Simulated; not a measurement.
Space group Fm-3m (No. 225); a = 5.874 Å, b = 5.874 Å, c = 5.874 Å, α = 90.00°, β = 90.00°, γ = 90.00°

```
atom  site  symmetry       x       y       z
----  ----  --------  ------  ------  ------
Ge      4a      m-3m  0.0000  0.0000  0.0000
Y       4b      m-3m  0.5000  0.5000  0.5000
```

**Question.** Decompose the zone-centre vibrations into irreducible representations and say which are IR or Raman active.

**Answer.** Point group m-3m, 2 atoms in the primitive cell, 6 modes. Γ = 2T1u. Acoustic: T1u. IR active: T1u. Raman active: none. Silent: none. (Labels as in phonopy's character tables, standard setting.)

The structure was relaxed: PBE, not spin-polarised, no dispersion term. The cell is a decorated prototype, which may or may not be a known phase. By spglib and pymatgen, symprec 0.01 Å.
